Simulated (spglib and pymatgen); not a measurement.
## Al3Bi5Cl12 in R-3c

Space group R-3c, hexagonal axes (No. 167); a = 11.877 Å, b = 11.877 Å, c = 30.152 Å, α = 90.00°, β = 90.00°, γ = 120.00°

```tsv
atom	site	symmetry	x	y	z
Al	18e	.2	0.5255	0.5255	0.2500
Bi	18e	.2	0.1591	0.1591	0.2500
Bi	12c	3.	0.0000	0.0000	0.1713
Cl	36f	1	0.2159	0.1658	0.0904
Cl	36f	1	0.0868	0.3292	0.0253
```

Problem. What layers does a cut along (001) meet, and what is the surface unit cell?

Solution. Surface mesh 11.877 Å × 11.877 Å, angle 120.0°, area 122.16 Å². The stacking repeats (up to a lateral shift) every 10.051 Å. Layers (atoms within 0.1 Å grouped), per mesh:

```json
[
 {"layer": "1", "height (Å)": "0.00", "atoms": "Cl3", "gap to next (Å)": "0.62"},
 {"layer": "2", "height (Å)": "0.62", "atoms": "Bi", "gap to next (Å)": "0.28"},
 {"layer": "3", "height (Å)": "0.90", "atoms": "Bi", "gap to next (Å)": "0.62"},
 {"layer": "4", "height (Å)": "1.52", "atoms": "Cl3", "gap to next (Å)": "1.54"},
 {"layer": "5", "height (Å)": "3.06", "atoms": "Cl3", "gap to next (Å)": "0.21"},
 {"layer": "6", "height (Å)": "3.27", "atoms": "Al3 Bi3", "gap to next (Å)": "0.21"},
 {"layer": "7", "height (Å)": "3.49", "atoms": "Cl3", "gap to next (Å)": "1.54"},
 {"layer": "8", "height (Å)": "5.03", "atoms": "Cl3", "gap to next (Å)": "0.62"},
 {"layer": "9", "height (Å)": "5.65", "atoms": "Bi", "gap to next (Å)": "0.28"},
 {"layer": "10", "height (Å)": "5.93", "atoms": "Bi", "gap to next (Å)": "0.62"},
 {"layer": "11", "height (Å)": "6.55", "atoms": "Cl3", "gap to next (Å)": "1.54"},
 {"layer": "12", "height (Å)": "8.09", "atoms": "Cl3", "gap to next (Å)": "0.21"},
 {"layer": "13", "height (Å)": "8.30", "atoms": "Al3 Bi3", "gap to next (Å)": "0.21"},
 {"layer": "14", "height (Å)": "8.51", "atoms": "Cl3", "gap to next (Å)": "1.54"}
]
```

Coordinates from mp-646102 of the Materials Project (computed, not measured). Analysis: spglib and pymatgen, 0.01 Å.
